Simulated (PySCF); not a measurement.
Gas-phase reaction: Al(OH)3 + Al2O ⇌ 3 AlH + 2 O2

Energies from PySCF, thermal terms from the rigid-rotor harmonic-oscillator model, ideal gas at 1 bar. S°(298 K) at PBE0/def2-TZVP differs from the NASA 1993 table for Al2O (+6 J/mol/K); whether the harmonic model or the table's entry is off was not settled. † marks an energy on the PBE0/def2-TZVP geometry and frequencies; other levels use their own. CCSD(T) freezes the core. 6-31G* has spherical d functions here. Open shells (unrestricted): O2 (multiplicity 3); the rest are closed-shell singlets. B3LYP is the form with VWN-RPA correlation. Al(OH)3: computed as isolated molecules; such fragments, hydroxides, amides, oligomers or adducts are transient or little studied in the gas. CCSD(T) isn't extrapolated to the basis-set limit; its ΔH°(298 K) is 1709.0 kJ in def2-SVP and 1831.7 kJ in def2-TZVPP. The harmonic model lacks anharmonicity and excited electronic states, which grow with temperature; levels with a mode under 35 cm⁻¹ are left out. Soft modes under 120 cm⁻¹ make the harmonic entropy rough for Al2O.

ΔH° and ΔS° at 298 K: B3LYP/6-31G* 1639 kJ, 408 J/K; B3LYP/def2-TZVP† 1756 kJ, 411 J/K; CCSD(T)/def2-TZVPP† 1832 kJ, 411 J/K; M06-2X/def2-TZVP† 1873 kJ, 411 J/K.

Question: With the heat capacities included, give log10 K (1 bar) at 600, 1000, 1200, 1600, 2500 K from B3LYP/6-31G*, B3LYP/def2-TZVP†, CCSD(T)/def2-TZVPP†, M06-2X/def2-TZVP†.

Answer: 
```csv
T (K),B3LYP/6-31G*,B3LYP/def2-TZVP†,CCSD(T)/def2-TZVPP†,M06-2X/def2-TZVP†
600,-121.4,-131.6,-138.1,-141.7
1000,-64.6,-70.6,-74.6,-76.7
1200,-50.5,-55.5,-58.8,-60.5
1600,-32.8,-36.6,-39.0,-40.4
2500,-14.0,-16.3,-17.9,-18.7
```
